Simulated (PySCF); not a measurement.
Gas-phase reaction: 4 C3H8 → 2 C3H7 (i-propyl) + 3 C2H6

Energies from PySCF, thermal terms from the rigid-rotor harmonic-oscillator model, ideal gas at 1 bar. The comparison is the NASA 1993 polynomial table, which mixes measured and estimated data. † marks an energy on the PBE0/def2-TZVP geometry and frequencies; other levels use their own. MP2 freezes the core. 6-31G* has spherical d functions here. Open shells (unrestricted): C3H7 (i-propyl) (multiplicity 2); the rest are closed-shell singlets. B3LYP is the form with VWN-RPA correlation. MP2 isn't extrapolated to the basis-set limit; its ΔH°(298 K) is 363.6 kJ in def2-SVP and 366.8 kJ in def2-TZVPP. The harmonic model lacks anharmonicity and excited electronic states, which grow with temperature; levels with a mode under 35 cm⁻¹ are left out. Internal rotation in C3H8, C3H7 (i-propyl), C2H6 is treated as a harmonic vibration of one conformer, which makes the entropy rough. The table's entry may be an old estimate for C3H7 (i-propyl) (not checked at source).

| level | ΔH°(298 K), kJ | minus table | ΔG°(1800 K), kJ |
|---|---|---|---|
| table | 353.8 | - | 46.4 |
| B3LYP/6-31G* | 314.4 | -39.4 | -41.5 |
| B3LYP/def2-TZVP† | 297.7 | -56.1 | -62.4 |
| HF/6-31G* | 225.1 | -128.7 | -125.7 |
| MP2/def2-SVP† | 363.6 | 9.8 | 3.5 |
| PBE/def2-SVP | 324.7 | -29.1 | -35.0 |
| PBE/def2-TZVP† | 312.7 | -41.1 | -47.4 |
| PBE0/def2-QZVP† | 314.7 | -39.1 | -45.4 |
| r2SCAN/def2-TZVP† | 294.7 | -59.1 | -65.4 |
| LDA/def2-TZVP† | 385.4 | 31.6 | 25.3 |
| ωB97X-V/def2-TZVP† | 341.0 | -12.8 | -19.1 |
